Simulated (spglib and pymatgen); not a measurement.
**K(CoAs)2: a form to analyse**

```yaml
crystal:
  lattice:
    - [-1.86997, 1.86997, 6.81991]
    - [1.86997, -1.86997, 6.81991]
    - [1.86997, 1.86997, -6.81991]
  atoms:
    - { symbol: K, position: [0.00000, 0.00000, 0.00000] }
    - { symbol: Co, position: [0.75000, 0.25000, 0.50000] }
    - { symbol: Co, position: [0.25000, 0.75000, 0.50000] }
    - { symbol: As, position: [0.34655, 0.34655, 0.00000] }
    - { symbol: As, position: [0.65345, 0.65345, 0.00000] }
```

### Question
Give the reciprocal lattice vectors (with 2π) and the volume of the Brillouin zone.

### Answer
rows in 1/Å:
```
0.0000  1.6800  0.4607
1.6800  0.0000  0.4607
1.6800  1.6800  0.0000
```

Zone volume 2.600 Å⁻³.

### Question
How many irreducible k-points remain of a Γ-centred 16×16×16 mesh, with time reversal?

### Answer
349 of 4096.

Coordinates from mp-569408 of the Materials Project (computed, not measured). (spglib and pymatgen; tolerance 0.01 Å.)
